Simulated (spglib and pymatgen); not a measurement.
Sr₃P₁₄ in P2₁/c

Space group P2₁/c (No. 14); a = 6.3683 Å, b = 12.8017 Å, c = 11.7748 Å, α = 90.00°, β = 122.54°, γ = 90.00°

| atom | site | symmetry | x | y | z |
|---|---|---|---|---|---|
| Sr | 2c | -1 | 0.0000 | 0.0000 | 0.5000 |
| Sr | 4e | 1 | 0.1941 | 0.3430 | 0.3873 |
| P | 4e | 1 | 0.3861 | 0.6768 | 0.0492 |
| P | 4e | 1 | 0.2831 | 0.0830 | 0.3588 |
| P | 4e | 1 | 0.6244 | 0.2086 | 0.2713 |
| P | 4e | 1 | 0.5779 | 0.0528 | 0.1816 |
| P | 4e | 1 | 0.2504 | 0.2733 | 0.1387 |
| P | 4e | 1 | 0.2578 | 0.0032 | 0.1846 |
| P | 4e | 1 | 0.0326 | 0.1479 | 0.1468 |

### Question
List all atoms of the conventional cell.

### Answer
34 atoms, in fractional coordinates:

| atom | x | y | z |
|---|---|---|---|
| Sr | 0.0000 | 0.0000 | 0.5000 |
| Sr | 0.0000 | 0.5000 | 0.0000 |
| Sr | 0.1941 | 0.1570 | 0.8873 |
| Sr | 0.1941 | 0.3430 | 0.3873 |
| Sr | 0.8059 | 0.6570 | 0.6127 |
| Sr | 0.8059 | 0.8430 | 0.1127 |
| P | 0.3861 | 0.6768 | 0.0492 |
| P | 0.3861 | 0.8232 | 0.5492 |
| P | 0.6139 | 0.1768 | 0.4508 |
| P | 0.6139 | 0.3232 | 0.9508 |
| P | 0.2831 | 0.0830 | 0.3588 |
| P | 0.2831 | 0.4170 | 0.8588 |
| P | 0.7169 | 0.5830 | 0.1412 |
| P | 0.7169 | 0.9170 | 0.6412 |
| P | 0.3756 | 0.7086 | 0.2287 |
| P | 0.3756 | 0.7914 | 0.7287 |
| P | 0.6244 | 0.2086 | 0.2713 |
| P | 0.6244 | 0.2914 | 0.7713 |
| P | 0.4221 | 0.5528 | 0.3184 |
| P | 0.4221 | 0.9472 | 0.8184 |
| P | 0.5779 | 0.0528 | 0.1816 |
| P | 0.5779 | 0.4472 | 0.6816 |
| P | 0.2504 | 0.2267 | 0.6387 |
| P | 0.2504 | 0.2733 | 0.1387 |
| P | 0.7496 | 0.7267 | 0.8613 |
| P | 0.7496 | 0.7733 | 0.3613 |
| P | 0.2578 | 0.0032 | 0.1846 |
| P | 0.2578 | 0.4968 | 0.6846 |
| P | 0.7422 | 0.5032 | 0.3154 |
| P | 0.7422 | 0.9968 | 0.8154 |
| P | 0.0326 | 0.1479 | 0.1468 |
| P | 0.0326 | 0.3521 | 0.6468 |
| P | 0.9674 | 0.6479 | 0.3532 |
| P | 0.9674 | 0.8521 | 0.8532 |

Coordinates from mp-1853 of the Materials Project (computed, not measured). Worked out with spglib and pymatgen to 0.01 Å.
